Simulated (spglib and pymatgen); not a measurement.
# LaAgSO in P4/nmm

Space group P4/nmm, origin choice 1 (No. 129); a = b = 4.092 Å, c = 9.102 Å, α = β = γ = 90.00°

| atom | site | symmetry | x | y | z |
|---|---|---|---|---|---|
| La | 2c | 4mm | 0.5000 | 0.0000 | 0.1350 |
| Ag | 2b | -4m2 | 0.5000 | 0.5000 | 0.5000 |
| S | 2c | 4mm | 0.0000 | 0.5000 | 0.3070 |
| O | 2a | -4m2 | 0.0000 | 0.0000 | 0.0000 |

Question: Do the factor-group analysis of the Γ-point phonons.

Answer: Point group 4/mmm, 8 atoms in the primitive cell, 24 modes. Γ = 2A1g + 2B1g + 4Eg + 4A2u + 4Eu. Acoustic: A2u + Eu. IR active: 3A2u + 3Eu. Raman active: 2A1g + 2B1g + 4Eg. Silent: none. (Labels as in phonopy's character tables, standard setting.)

Structure: Materials Project mp-6625, relaxed with DFT. Analysis: spglib and pymatgen, 0.01 Å.
